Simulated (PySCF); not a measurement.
Al(H)3(NMe2Et) (C₄H₁₄AlN), SMILES CC[N](C)(C)->[AlH3] (connectivity only; charge and spin as stated), neutral, multiplicity 1.

Geometry optimised at B3LYP-D3(BJ)/def2-SVP. The isomer is the one that the SMILES or the coordinates give; other isomers of the formula were not compared. One conformer was computed; it need not be the lowest.

These are IEF-PCM-B3LYP/def2-SVP run with PySCF 2.14.0 values and carry that method's errors.

The values are the electrostatic part of the solvation free energy, E(continuum) − E(gas) at the gas-phase geometry, in a cavity of scaled van der Waals radii (PySCF's table); cavitation and dispersion terms are not included. A continuum can't describe solvent molecules that bind to the metal. In vacuum the orbital gap is 7.63 eV. The dipole moment in vacuum is 5.34 D.

```csv
solvent,ε,ΔG(elec) (kcal/mol),dipole (D),gap (eV)
water,78.36,-8.4,6.78,8.17
"N,N-dimethylformamide",37.22,-8.2,6.75,8.17
acetone,20.49,-7.9,6.69,8.15
```
